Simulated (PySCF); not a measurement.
Gas-phase reaction: 2 Si₂H₅ + 2 C₄H₈ (isobutene) + 3 H₂ ⇌ 4 ethylsilane

Energies from PySCF (xtb for GFN2), thermal terms from the rigid-rotor harmonic-oscillator model, ideal gas at 1 bar. † marks an energy on the PBE0/def2-TZVP geometry and frequencies; other levels use their own. 6-31G* has spherical d functions here. Open shells (unrestricted): Si₂H₅ (multiplicity 2); the rest are closed-shell singlets. GFN2 has no spin-polarisation term. B3LYP is the form with VWN-RPA correlation. Si₂H₅: computed as isolated molecules; such fragments, hydroxides, amides, oligomers or adducts are transient or little studied in the gas.

| level | ΔH°(298 K), kJ |
|---|---|
| B3LYP/def2-TZVP† | -531 |
| GFN2-xTB | -634 |
| HF/6-31G* | ? |
| PBE/def2-SVP | -542 |
| PBE/def2-TZVP† | ? |
| PBE0/def2-SVP† | ? |
| r2SCAN/def2-TZVP† | -536 |

Q: What belongs in the gaps?

A: 
- HF/6-31G*, ΔH°(298 K), kJ: -528
- PBE/def2-TZVP†, ΔH°(298 K), kJ: -520
- PBE0/def2-SVP†, ΔH°(298 K), kJ: -582
